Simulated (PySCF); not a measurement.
Gas-phase reaction: 3 SiCl3F ⇌ SiF3 + 2 SiCl3 + 3 Cl

Computed with PySCF and rigid-rotor harmonic-oscillator thermochemistry at 1 bar. † marks an energy on the PBE0/def2-TZVP geometry and frequencies; other levels use their own. MP2 freezes the core. Open shells (unrestricted): SiF3 (multiplicity 2), SiCl3 (multiplicity 2), Cl (multiplicity 2, electronic degeneracy 6); the rest are closed-shell singlets. Spin-orbit splitting is ignored; it lowers the true energy and changes the entropy of Cl. MP2 isn't extrapolated to the basis-set limit; its ΔH°(298 K) is 1352.1 kJ in def2-SVP and 1437.2 kJ in def2-TZVPP. The harmonic model lacks anharmonicity and excited electronic states, which grow with temperature; levels with a mode under 35 cm⁻¹ are left out.

ΔH° and ΔS° at 298 K: HF/def2-TZVP† 1057 kJ, 433 J/K; MP2/def2-SVP† 1352 kJ, 433 J/K; MP2/def2-TZVPP† 1437 kJ, 433 J/K; PBE/def2-SVP 1356 kJ, 432 J/K.

### Question
With the heat capacities included, give log10 K (1 bar) at 500, 600, 1200, 1400, 2500 K from HF/def2-TZVP†, MP2/def2-SVP†, MP2/def2-TZVPP†, PBE/def2-SVP.

### Answer
```csv
T (K),HF/def2-TZVP†,MP2/def2-SVP†,MP2/def2-TZVPP†,PBE/def2-SVP
500,-87.8,-118.6,-127.5,-119.1
600,-69.4,-95.1,-102.5,-95.5
1200,-23.5,-36.4,-40.1,-36.6
1400,-17.0,-28.0,-31.2,-28.2
2500,0.1,-6.0,-7.8,-6.2
```
